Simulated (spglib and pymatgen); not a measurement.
Space group Pnnm (No. 58); a = 11.900 Å, b = 14.814 Å, c = 3.478 Å, α = 90.00°, β = 90.00°, γ = 90.00°

```tsv
atom	site	symmetry	x	y	z
Ta	4g	..m	0.1925	0.2970	0.0000
Ta	4g	..m	0.5270	0.1098	0.0000
Ta	4g	..m	0.4126	0.4210	0.0000
Ta	4g	..m	0.1140	0.0722	0.0000
Ta	4g	..m	0.1408	0.5230	0.0000
Ta	4g	..m	0.0825	0.7566	0.0000
As	4g	..m	0.0768	0.2039	0.5000
As	4g	..m	0.7521	0.0813	0.0000
As	4g	..m	0.3106	0.1509	0.0000
```

Primitive lattice vectors (Å):
```
11.9005   0.0000   0.0000
 0.0000  14.8141   0.0000
 0.0000   0.0000   3.4778
```

**Question.** Give the reciprocal lattice vectors (with 2π) and the volume of the Brillouin zone.

**Answer.** rows in 1/Å:
```
0.5280  0.0000  0.0000
0.0000  0.4241  0.0000
0.0000  0.0000  1.8067
```

Zone volume 0.4046 Å⁻³.

**Question.** Reduce the Γ-centred 4×3×13 Monkhorst–Pack mesh by symmetry and time reversal: how many points are left?

**Answer.** 42 of 156.

The structure is the DFT-relaxed one (GGA, GGA+U or r2SCAN) of Materials Project entry mp-672222. By spglib and pymatgen, symprec 0.01 Å.
